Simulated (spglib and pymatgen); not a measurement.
Dy(FeGe)2: tetragonal, a = 3.9095 Å, b = 3.9095 Å, c = 10.8466 Å, α = 90.00°, β = 90.00°, γ = 90.00°.

Problem. Give the spacings of the planes (-2 3 3) and (2 -1 2) and the angle between them.

Solution. d(-2 3 3) = 1.039 Å, d(2 -1 2) = 1.664 Å, angle between normals 134.7°; both lie in the zone [9 10 -4].

Problem. Give the spacings of the planes (302) and (2 -2 3) and the angle between them.

Solution. d(302) = 1.267 Å, d(2 -2 3) = 1.291 Å, angle between normals 43.5°; both lie in the zone [4 -5 -6].

Problem. Give the spacings of the planes (3 3 -2) and (102) and the angle between them.

Solution. d(3 3 -2) = 0.908 Å, d(102) = 3.171 Å, angle between normals 62.1°; both lie in the zone [6 -8 -3].

Coordinates from mp-21426 of the Materials Project (computed, not measured). Worked out with spglib and pymatgen to 0.01 Å.
